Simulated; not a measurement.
## Input and output of a self-consistent single point for ZnInGaO₄ (R3m, 7 atoms in the cell) (unnamed code)

Method: PBE, PAW files (plane waves; the unnamed code).

Input:

Input for the unnamed code:
```yaml
# ZnInGaO4
crystal:
  lattice:
    - [1.630036, 0.941102, 8.597886]
    - [-1.630036, 0.941102, 8.597886]
    - [0.000000, -1.882204, 8.597886]
  atoms:
    - { symbol: In, position_ang: [0.000000, 0.000000, 0.000000] }
    - { symbol: Ga, position_ang: [-0.000000, -0.000000, 20.193855] }
    - { symbol: Zn, position_ang: [0.000000, 0.000000, 5.599803] }
    - { symbol: O, position_ang: [0.000000, -0.000000, 22.486911] }
    - { symbol: O, position_ang: [-0.000000, -0.000000, 3.306747] }
    - { symbol: O, position_ang: [0.000000, -0.000000, 18.241275] }
    - { symbol: O, position_ang: [0.000000, 0.000000, 7.552383] }
kpoints:
  mp_grid: { grid: [8, 8, 8] }
hamiltonian:
  xc: pbe
  pseudopotentials: { paw: { folder: ./paw }, kind: paw }
scf:
  occupations: { method: cold, width: 0.2 eV }
output:
  forces: true
  eigenvalues: true
  stress: true
```

Output, abridged:

```
WARN basis.ecutwfc = 420 eV, the default
basis.fft_grid_basis auto: the FFT boxes are laid along the combinations [[1, 0, -1], [0, 1, -1], [0, 0, 1]] of the cell's own vectors, 3.260, 3.260 and 8.801 …
Pseudopotentials: kind: paw
Pseudopotential: In, paw, valence charge 13
Pseudopotential: Ga, paw, valence charge 13
Pseudopotential: Zn, paw, valence charge 12
Pseudopotential: O, paw, valence charge 6
Crystal: 7 atoms, lattice volume = 79.136 Å³
Basis set: ecut = 420 eV, 1577 PW (Γ), FFT grids on a1−a3, a2−a3, a3, exchange–correlation on 48×48×120 points (8 copies of the dense FFT grid, shifted against one another)
Bands: 38, of which v1, the nominal top of the filled ones, is band 31 counted from 1 (30 counted from 0)
Symmetry: 6 space group operations
Space group: R3m (ITA 160), of the structure as read, at distance tolerance 4.3e-5 Å
k-points: 65 of 512 (time reversal used)
Initial density: superposition of atomic densities (chi_scale 0.1, normalization cell, long waves kept (reshape's long-wave potential 0.15 eV rms))
Initial wavefunctions: pseudopotential atomic-orbital guess
Eigensolver: davidson
Functional: x = pbe(κ = 0.804, μ = 0.2195149727645171), c = pbe(β = 0.06672455060314922)
SCF iter   1: F=—  HF=-14972.119151 eV  |F-HF|=—  |Δ(HF+E_count)|=         —  Δρ=1.02e-1  dr2=5.78e0  ethr=3.10e-3  ⟨swp⟩=5.4  Hψ=9912  notcnv=0
all-band conjugate gradients solve this SCF's bands
preconditioner: auto → Resta (q_TF=auto, 2.620 Å⁻¹)
SCF iter   2: F=—  HF=-14970.807143 eV  |F-HF|=—  |Δ(HF+E_count)|=    1.31e0  S|Δr|=   3.62e-3  Δρ=4.09e-2  dr2=1.32e0  ethr=3.10e-3  ⟨swp⟩=2.0  Hψ=5056  notcnv=0  defer=144
SCF iter   3: F=—  HF=-14970.429946 eV  |F-HF|=—  |Δ(HF+E_count)|=   3.42e-1  S|Δr|=   3.31e-2  Δρ=1.96e-2  dr2=3.09e-1  ethr=2.13e-3  ⟨swp⟩=2.0  Hψ=4290  notcnv=0  defer=134
SCF iter   4: F=—  HF=-14970.388281 eV  |F-HF|=—  |Δ(HF+E_count)|=   8.02e-2  S|Δr|=   3.65e-2  Δρ=8.35e-3  dr2=3.31e-2  ethr=4.98e-4  ⟨swp⟩=2.0  Hψ=3664  notcnv=0  defer=132
SCF iter   5: F=—  HF=-14970.399551 eV  |F-HF|=—  |Δ(HF+E_count)|=   1.13e-2  S|Δr|=    0.00e0  Δρ=2.92e-3  dr2=6.31e-3  ethr=5.34e-5  ⟨swp⟩=2.0  Hψ=4736  notcnv=0  defer=127
SCF iter   6: F=—  HF=-14970.397480 eV  |F-HF|=—  |Δ(HF+E_count)|=   2.07e-3  S|Δr|=    0.00e0  Δρ=1.03e-3  dr2=7.93e-4  ethr=1.02e-5  ⟨swp⟩=2.0  Hψ=4159  notcnv=0  defer=127
SCF iter   7: F=—  HF=-14970.397699 eV  |F-HF|=—  |Δ(HF+E_count)|=   2.19e-4  S|Δr|=    0.00e0  Δρ=5.96e-4  dr2=2.07e-4  ethr=1.28e-6  ⟨swp⟩=2.8  Hψ=4759  notcnv=0  defer=127
SCF iter   8: F=—  HF=-14970.397925 eV  |F-HF|=—  |Δ(HF+E_count)|=   2.26e-4  S|Δr|=    0.00e0  Δρ=1.21e-4  dr2=9.10e-6  ethr=3.35e-7  ⟨swp⟩=2.0  Hψ=4153  notcnv=0  defer=127
SCF iter   9: F=—  HF=-14970.397842 eV  |F-HF|=—  |Δ(HF+E_count)|=   8.34e-5  S|Δr|=    0.00e0  Δρ=3.75e-5  dr2=1.07e-6  ethr=1.47e-8  ⟨swp⟩=2.0  Hψ=4287  notcnv=0  defer=127
SCF iter  10: F=-14970.397843 eV  HF=-14970.397843 eV  |F-HF|=5.42e-8  |Δ(HF+E_count)|=   1.43e-6  S|Δr|=    0.00e0  Δρ=8.12e-6  dr2=5.55e-8  ethr=1.61e-10  ⟨swp⟩=9.9  Hψ=13148  notcnv=0
SCF 1 converged in 10 iterations: F = -14970.397843 eV  dr2 = 5.55e-8
SCF converged after 10 iterations
Stability not checked (fill_not_monotonic)
Free energy (F): -14970.397843 eV
Harris-Foulkes:  -14970.397843 eV  (|F-HF|=5.42e-8)
Internal energy: -14970.403571 eV  (E = F + TS)
E sigma→0 (E₀):  -14970.399752 eV
Entropy (-TS):   0.005727 eV (0.818 meV/atom)
Fermi energy:    10.224611 eV
Step filling:    the computed levels leave a gap of 0.0000 eV = 0.0 smearing widths
--- Per-component energies (eV) ---
  E_band       = 49.658141
  E_kinetic    = 1160.532789
  E_local      = -5310.328641  (includes V_loc(G=0)·N_el)
  E_nonlocal   = 1279.156188
  E_hartree    = 2392.635059
  E_xc         = -569.039013
  E_vxc        = -560.164300  (∫ρ·V_xc dr)
  E_paw        = -8766.912146  (= ΣΔE_a)
  E_vpaw       = -1304.809363  (= ΣTr[D̂ρ^β])
  E_aug_tail   = 0.002690  (compensation charges beyond the density's cutoff)
  E_ewald      = -5156.450496
  E_smearing   = 0.005727  (= −TS)
  E_closure    = 0.000000  (closes the sum)
  Σ components = -14970.397843   (vs F -14970.397843, Δ=0.00e0)
--- Forces (eV/Å), atoms counted from 1 ---
  atom   1  In    -0.00000000     0.00000000    -1.61432393
  atom   2  Ga     0.00000000     0.00000000     1.07558222
  atom   3  Zn     0.00000000     0.00000000     0.37920965
  atom   4  O     -0.00000000     0.00000000    -1.78759964
  atom   5  O     -0.00000000    -0.00000000    -1.28158278
  atom   6  O      0.00000000    -0.00000000     2.16036499
  atom   7  O      0.00000000     0.00000000     1.06842898
  max |Σ_I F_I| component: 7.95e-5 eV/Å
--- Stress (GPa, compression-positive) ---
       16.740729       0.000000       0.000000
        0.000000      16.740729       0.000000
        0.000000       0.000000       9.318023
  P = ⅓ Tr σ = 14.2665 GPa (142.665 kbar)
  The stress holds the Pulay correction. Without it, at fixed plane waves, as pw.x and ABINIT print it: P = 13.8410 GPa
--- Band table (eV; the first three rows and the last of 65) ---
  k-point 0: bands = ["-10.6177", "-9.6173", "-8.0670", "-7.4985", "-5.3367", "-5.3367", "-4.9075", "-4.9075", "-4.5623", "-3.8522", "-3.8522", "-3.6653", "-3.3875", "-3.3875", "3.1989", "4.2433", "4.3039", "4.3039", "5.5233", "5.5233", "5.6372", [...]
  k-point 1: bands = ["-10.5302", "-9.5408", "-8.0855", "-7.4727", "-5.3072", "-5.3009", "-4.9246", "-4.9100", "-4.5829", "-3.7939", "-3.7013", "-3.6252", "-3.3937", "-3.3631", "3.2104", "4.1230", "4.2392", "4.3841", "4.7108", "5.3876", "5.8015", [...]
  k-point 2: bands = ["-10.3155", "-9.3798", "-8.1122", "-7.3718", "-5.2127", "-5.2044", "-4.9635", "-4.9155", "-4.5844", "-3.6830", "-3.6508", "-3.4969", "-3.3711", "-3.0738", "2.6695", "3.8716", "4.0225", "4.4425", "4.5379", "5.0893", "5.2253", [...]
  k-point 64: bands = ["-10.6098", "-9.6353", "-8.0775", "-7.4635", "-5.3366", "-5.3366", "-4.9075", "-4.9075", "-4.5962", "-3.8522", "-3.8522", "-3.6454", "-3.3875", "-3.3875", "3.0364", "4.3037", "4.3037", "4.7757", "5.2439", "5.5482", "5.5482", [...]
```

The run converged in 10 iterations.

The starting cell was generated: these elements placed on a structure prototype, without a prior relaxation; it need not be a known phase or ordering of this composition. Its lattice was rescaled by a random factor within 2.5 % of one. With a pressure of about 14 GPa the cell is away from its equilibrium volume at this level. Forces in this geometry exceed 1 eV/Å. The unnamed code's pressure includes its estimate of the finite-basis (Pulay) stress. The run gives no clean gap (levels at the Fermi energy touch, overlap or are partly filled at this smearing), which alone does not show that the compound is a metal.

Cost on one core of a shared machine: roughly 40 s.
